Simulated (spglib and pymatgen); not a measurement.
**ErMgSn in I4/mmm**

```cif
data_Er4Mg4Sn4
_chemical_formula_sum 'Er4 Mg4 Sn4'
_space_group_name_H-M_alt 'I4/mmm'
_space_group_IT_number 139
_space_group_name_Hall '-I 4 2'
_cell_length_a 4.35153
_cell_length_b 4.35153
_cell_length_c 15.77295
_cell_angle_alpha 90.000
_cell_angle_beta 90.000
_cell_angle_gamma 90.000
loop_
_atom_site_label
_atom_site_type_symbol
_atom_site_symmetry_multiplicity
_atom_site_Wyckoff_symbol
_atom_site_fract_x
_atom_site_fract_y
_atom_site_fract_z
_atom_site_occupancy
Er1 Er 4 e 0.00000 0.00000 0.33235 1
Mg1 Mg 4 c 0.00000 0.50000 0.00000 1
Sn1 Sn 4 e 0.00000 0.00000 0.13677 1
```

**Question.** How many optical modes are there at Γ, of which symmetry, and which show in IR and Raman spectra?

**Answer.** Point group 4/mmm, 6 atoms in the primitive cell, 18 modes. Γ = 2A1g + 2Eg + 3A2u + B2u + 4Eu. Acoustic: A2u + Eu. IR active: 2A2u + 3Eu. Raman active: 2A1g + 2Eg. Silent: B2u. (Labels as in phonopy's character tables, standard setting.)

Structure: Materials Project mp-862993, relaxed with DFT. Worked out with spglib and pymatgen to 0.01 Å.
